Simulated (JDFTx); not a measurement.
System: VPt(100) (P4/mmm bulk; lattice of mp-2678, not re-optimised at this level), 1x1 cell of 5 atoms in 5 planes (Pt outermost, slab composition V2Pt3), area 10.46 Å² a face, 5.3 Å between the outermost planes in a cell 21.4 Å high; k mesh 8×6×1, Fermi width 0.01 Ha, no spin polarisation. Whether this polymorph is the ambient one wasn't checked. Neither spin polarisation nor a larger cell was tried.

Profiles through the double layer of this slab, charged, in CANDLE, water, 0.5 M NaCl; PBE, GBRV ultrasoft potentials, plane waves to 20/100 Ha, JDFTx (a modified build). z is the height above the outermost atoms, φ the plane-averaged electrostatic potential energy of an electron (zero in the bulk liquid), ρ_b the bound charge of solvent and ions, s the cavity shape function (0 in the solid, 1 in the liquid).

| z (Å) | n (e/Å³) | s | φ (eV) | ρ_b (10⁻³ e/Å³) |
|---|---|---|---|---|
| 0.89 | 0.1982 | 0.00 | -1.506 | -0.04 |
| 1.34 | 0.0477 | 0.00 | -1.235 | -1.21 |
| 1.79 | 0.0125 | 0.01 | -0.423 | -6.68 |
| 2.23 | 0.0033 | 0.08 | -0.103 | -3.93 |
| 2.68 | 0.0009 | 0.32 | -0.063 | 0.10 |
| 3.12 | 0.0002 | 0.60 | -0.051 | 0.13 |
| 3.57 | 0.0001 | 0.86 | -0.044 | 0.02 |
| 4.01 | 0.0000 | 0.99 | -0.040 | 0.00 |
| 4.46 | 0.0000 | 1.00 | -0.036 | 0.00 |
| 4.91 | 0.0000 | 1.00 | -0.032 | -0.01 |
| 5.35 | 0.0000 | 1.00 | -0.029 | -0.01 |
| 5.80 | 0.0000 | 1.00 | -0.026 | -0.01 |
| 6.24 | 0.0000 | 1.00 | -0.024 | -0.01 |
| 6.69 | 0.0000 | 1.00 | -0.021 | -0.01 |
| 7.14 | 0.0000 | 1.00 | -0.019 | -0.01 |
| 7.58 | 0.0000 | 1.00 | -0.017 | -0.01 |

Q: Is the electrode positively or negatively charged, and roughly by how much?

A: Positively: σ = 8.4 μC/cm² per face. The liquid's bound charge is of the opposite sign overall, and far from the surface φ decays with the screening length (4.3 Å).
